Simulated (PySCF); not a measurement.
Gas-phase reaction: 2 SiH₂Br₂ ⇌ SiBr₄ + Si + 2 H₂

Method: PySCF energies plus ideal-gas RRHO corrections (1 bar). Table values come from the NASA 1993 polynomials. † marks an energy on the PBE0/def2-TZVP geometry and frequencies; other levels use their own. Open shells (unrestricted): Si (multiplicity 3); the rest are closed-shell singlets. Spin-orbit splitting is ignored; it lowers the true energy and changes the entropy of Si. Br: all electrons, no relativistic terms. The table's entry may be an old estimate for SiH₂Br₂, SiBr₄ (not checked at source).

PBE0/def2-TZVP gives ΔH°(298 K) = 441.1 kJ.

Question: What does PBE0/def2-SVP† give, and where does the table lie?

Answer: PBE0/def2-SVP†: 445.0 kJ. Table: 415.3 kJ.
